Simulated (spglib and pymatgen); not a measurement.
Sm$_{2}$ScSi$_{2}$: one structure

Sm$_{2}$ScSi$_{2}$: tetragonal, a = 7.3350 Å, b = 7.3350 Å, c = 4.3512 Å, α = 90.00°, β = 90.00°, γ = 90.00°.

Question: Give the spacings of the planes (0 -1 2) and (3 -1 2) and the angle between them.

Answer: d(0 -1 2) = 2.086 Å, d(3 -1 2) = 1.587 Å, angle between normals 40.5°; both lie in the zone [021].

Question: Give the spacings of the planes (322) and (3 -1 2) and the angle between them.

Answer: d(322) = 1.486 Å, d(3 -1 2) = 1.587 Å, angle between normals 36.4°; both lie in the zone [2 0 -3].

Question: Give the spacings of the planes (102) and (-1 -1 2) and the angle between them.

Answer: d(102) = 2.086 Å, d(-1 -1 2) = 2.006 Å, angle between normals 36.3°; both lie in the zone [2 -4 -1].

Coordinates from mp-1205812 of the Materials Project (computed, not measured). (spglib and pymatgen; tolerance 0.01 Å.)
